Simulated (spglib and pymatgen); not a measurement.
Total pair distribution g(r) of the ideal crystal, all pairs weighted alike, broadened by a Gaussian of σ = 0.08 Å:

(r (Å), g(r)): (2.7, 0.00); (2.8, 0.22); (2.9, 2.66); (3.0, 6.71); (3.1, 3.56); (3.2, 0.40); (3.3, 0.01); (3.4, 0.00); (3.5, 0.00); (3.6, 0.00); (3.7, 0.00); (3.8, 0.00); (3.9, 0.00); (4.0, 0.03); (4.1, 0.78); (4.2, 4.50); (4.3, 6.12); (4.4, 2.09); (4.5, 1.21); (4.6, 1.32); (4.7, 0.34); (4.8, 0.02); (4.9, 0.00); (5.0, 0.03); (5.1, 0.52); (5.2, 2.01); (5.3, 1.63); (5.4, 0.32); (5.5, 0.27); (5.6, 0.28); (5.7, 0.07); (5.8, 0.02); (5.9, 0.31); (6.0, 1.29)

Problem. Pick the candidate that matches the pair distribution.
A. CdI2, P-3m1 (No. 164), a = b = 4.2852 Å, c = 58.2347 Å, α = β = 90.00°, γ = 120.00°
B. CdTe, Cmc2₁ (No. 36), a = 4.7211 Å, b = 8.0723 Å, c = 7.6369 Å, α = β = γ = 90.00°
C. CrI3, P3₁12 (No. 151), a = b = 6.9685 Å, c = 20.7559 Å, α = β = 90.00°, γ = 120.00°

Solution. A, CdI2, P-3m1 (No. 164), a = b = 4.2852 Å, c = 58.2347 Å, α = β = 90.00°, γ = 120.00°

Other candidates: CdTe, DFT-relaxed, Materials Project mp-685146; CrI3, DFT-relaxed, Materials Project mp-1213805.

Coordinates from mp-567534 of the Materials Project (computed, not measured). By spglib and pymatgen, symprec 0.01 Å.
